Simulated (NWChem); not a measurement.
|  | SMILES | formula | geometry optimised at |
|---|---|---|---|
| A | O=C([SiH3])C | C2H6OSi | PBE0/def2-SVP |
| B | OC[SiH](Cl)Cl | CH4Cl2OSi | B3LYP/6-31G* (spherical d) |
| C | FC(Cl)=C=CCl | C3HCl2F | PBE0/def2-SVP |
| D | C([C@@H](F)CCl)#C | C4H4ClF | PBE0/def2-SVP |

Rank by solvation free energy in water, lowest first, as NWChem gives it at B3LYP/def2-SVP with SMD on gas-phase geometries. Flexible species stand in one conformer each, which need not be the lowest.

B (-4.4 kcal/mol), D (-2.1 kcal/mol), A (-1.1 kcal/mol), C (1.8 kcal/mol)
